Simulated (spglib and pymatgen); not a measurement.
An unreduced description of a crystal follows.

```
Mg5Sc
1.0
    0.00000     1.64192     8.12663
   -5.16169     0.00000    16.25326
    5.16169     1.64192     8.12663
Mg Sc
5 1
Cartesian
 -1.69907   2.04104  20.25335
 -1.69907   2.04104  25.68665
  0.88177   2.04104  11.36200
  0.88177   2.04104  22.18895
  3.46262   2.04104  14.89969
  0.88177   2.04104  16.83318
```

Task: Reduce this cell to its standard setting and name the space group.

Result: Orthorhombic, point group mm2, Pearson symbol oS12; the primitive cell holds 6 atoms. Sites, in one of the equivalent choices of origin:

Space group Amm2 (No. 38); a = 5.1617 Å, b = 3.2838 Å, c = 16.2533 Å, α = β = γ = 90.00°

```json
[
 {"atom": "Mg", "site": "2a", "symmetry": "mm2", "x": "0.0000", "y": "0.0000", "z": "0.0055"},
 {"atom": "Mg", "site": "2a", "symmetry": "mm2", "x": "0.0000", "y": "0.0000", "z": "0.6712"},
 {"atom": "Mg", "site": "2a", "symmetry": "mm2", "x": "0.0000", "y": "0.0000", "z": "0.3349"},
 {"atom": "Mg", "site": "2b", "symmetry": "mm2", "x": "0.5000", "y": "0.5000", "z": "0.0526"},
 {"atom": "Mg", "site": "2b", "symmetry": "mm2", "x": "0.5000", "y": "0.5000", "z": "0.3864"},
 {"atom": "Sc", "site": "2b", "symmetry": "mm2", "x": "0.5000", "y": "0.5000", "z": "0.7160"}
]
```

Structure: Materials Project mp-1185829, relaxed with DFT. Worked out with spglib and pymatgen to 0.01 Å.
